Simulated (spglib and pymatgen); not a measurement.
The cell below is in an arbitrary setting: basis, origin, orientation and order of atoms are not standard.

```cif
data_Ce2Fe18Si8
_chemical_formula_sum 'Ce2 Fe18 Si8'
_space_group_name_H-M_alt 'P 1'
_space_group_IT_number 1
_cell_length_a 13.60458
_cell_length_b 7.97864
_cell_length_c 7.97864
_cell_angle_alpha 87.348
_cell_angle_beta 75.373
_cell_angle_gamma 150.012
loop_
_space_group_symop_operation_xyz
  'x, y, z'
loop_
_atom_site_label
_atom_site_type_symbol
_atom_site_fract_x
_atom_site_fract_y
_atom_site_fract_z
_atom_site_occupancy
Ce1 Ce 0.16747 0.82663 0.08528 1
Ce2 Ce 0.16747 0.32663 0.58528 1
Fe1 Fe 0.66747 0.63156 0.63817 1
Fe2 Fe 0.43493 0.04481 0.63456 1
Fe3 Fe 0.30145 0.41133 0.13456 1
Fe4 Fe 0.30145 0.64387 0.90202 1
Fe5 Fe 0.90001 0.10845 0.03600 1
Fe6 Fe 0.91543 0.26966 0.53239 1
Fe7 Fe 0.91543 0.62748 0.89021 1
Fe8 Fe 0.66747 0.27374 0.28035 1
Fe9 Fe 0.03349 0.74193 0.53600 1
Fe10 Fe 0.66747 0.52170 0.03239 1
Fe11 Fe 0.66747 0.87952 0.39021 1
Fe12 Fe 0.66747 0.07663 0.83528 1
Fe13 Fe 0.66747 0.57663 0.33528 1
Fe14 Fe 0.43493 0.41083 0.26854 1
Fe15 Fe 0.03349 0.50939 0.76854 1
Fe16 Fe 0.90001 0.74243 0.40202 1
Fe17 Fe 0.41951 0.52578 0.78035 1
Fe18 Fe 0.41951 0.88360 0.13817 1
Si1 Si 0.32469 0.18341 0.62762 1
Si2 Si 0.66747 0.02619 0.12762 1
Si3 Si 0.01025 0.96985 0.04294 1
Si4 Si 0.32469 0.94151 0.38572 1
Si5 Si 0.66747 0.36897 0.78484 1
Si6 Si 0.66747 0.12707 0.54294 1
Si7 Si 0.01025 0.21175 0.28484 1
Si8 Si 0.66747 0.78429 0.88572 1
```

### Question
Determine the space group and list the independent atoms.

### Answer
Tetragonal, point group 4/mmm, Pearson symbol tI56; the primitive cell holds 28 atoms. Sites, in one of the equivalent choices of origin:

Space group I4/mcm (No. 140); a = 7.7919 Å, b = 7.7919 Å, c = 11.5416 Å, α = 90.00°, β = 90.00°, γ = 90.00°

| atom | site | symmetry | x | y | z |
|---|---|---|---|---|---|
| Ce | 4a | 422 | 0.0000 | 0.0000 | 0.2500 |
| Fe | 16k | m.. | 0.2007 | 0.0667 | 0.0000 |
| Fe | 16l | ..m | 0.3760 | 0.1240 | 0.1789 |
| Fe | 4d | m.mm | 0.0000 | 0.5000 | 0.0000 |
| Si | 16l | ..m | 0.1714 | 0.3286 | 0.1210 |

Structure: Materials Project mp-1193262, relaxed with DFT. By spglib and pymatgen, symprec 0.01 Å.
